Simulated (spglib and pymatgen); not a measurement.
Space group Cmcm (No. 63); a = 4.5529 Å, b = 10.9185 Å, c = 7.9788 Å, α = β = γ = 90.00°

```
atom  site  symmetry       x       y       z
----  ----  --------  ------  ------  ------
Sr      4c       m2m  0.0000  0.0595  0.2500
In      8f       m..  0.0000  0.3457  0.0544
Pd      4c       m2m  0.0000  0.2197  0.7500
```

How many optical modes are there at Γ, of which symmetry, and which show in IR and Raman spectra?

Point group mmm, 8 atoms in the primitive cell, 24 modes. Γ = 4Ag + 3B1g + B2g + 4B3g + Au + 4B1u + 4B2u + 3B3u. Acoustic: B1u + B2u + B3u. IR active: 3B1u + 3B2u + 2B3u. Raman active: 4Ag + 3B1g + B2g + 4B3g. Silent: Au. (Labels as in phonopy's character tables, standard setting.)

Which tensor components does the point group allow?


```
Property                                                                                Value
------------------------  -------------------------------------------------------------------
Point group                                                                               mmm
Centre of inversion                                                                       yes
Chiral (Sohncke) group                                                                     no
Spontaneous polarisation                                                            forbidden
Dielectric tensor                                       3 independent; non-zero ε11, ε22, ε33
Piezoelectric tensor                                                                 all zero
Elastic tensor            9 independent; non-zero C11, C12, C13, C22, C23, C33, C44, C55, C66
```

(Cartesian frame: a along x, b in the xy plane; Voigt indices.)

Structure: Materials Project mp-21024, relaxed with DFT. Analysis: spglib and pymatgen, 0.01 Å.
